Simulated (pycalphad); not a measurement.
Freezing of Al-Fe alloys with rising Fe

Source of the numbers: pycalphad with the COST 507 light-alloy database (1999); pressure 1 atm. The database dates from 1999; later assessments differ in places, in temperatures and in the compounds included. Amounts are mole fractions of atoms.

Scheil-Gulliver runs (no diffusion in the solid, steps of 4 K) beside full equilibrium.

```csv
alloy,liquidus (K),"Scheil, half solid (K)","Scheil, 80 % solid (K)","Scheil, invariant end (K)",liquid left at that end,equilibrium solidus (K)
Al-1.77Fe (at.%),1005,at the invariant end,at the invariant end,927,0.96,927
Al-3.54Fe (at.%),1103,at the invariant end,at the invariant end,927,0.88,927
Al-5.31Fe (at.%),1173,at the invariant end,at the invariant end,927,0.81,927
Al-7.08Fe (at.%),1227,at the invariant end,at the invariant end,927,0.73,927
Al-10.62Fe (at.%),1307,at the invariant end,at the invariant end,927,0.58,927
```
